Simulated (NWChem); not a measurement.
```tsv
	SMILES	formula	geometry optimised at
A	C/C(F)=C\Cl	C3H4ClF	B3LYP/6-31G* (spherical d)
B	C1C(Cl)(F)C1	C3H4ClF	B3LYP/6-31G* (spherical d)
C	C=CC(F)(F)F	C3H3F3	B3LYP/6-31G* (spherical d)
D	O1CC=C1C	C4H6O	B3LYP/6-31G* (spherical d)
```

Q: Rank by solvation free energy in water, lowest first, as NWChem gives it at B3LYP/6-31G* with SMD on gas-phase geometries. Flexible species stand in one conformer each, which need not be the lowest.

A: D (-2.3 kcal/mol), B (-1.0 kcal/mol), A (0.7 kcal/mol), C (1.5 kcal/mol)
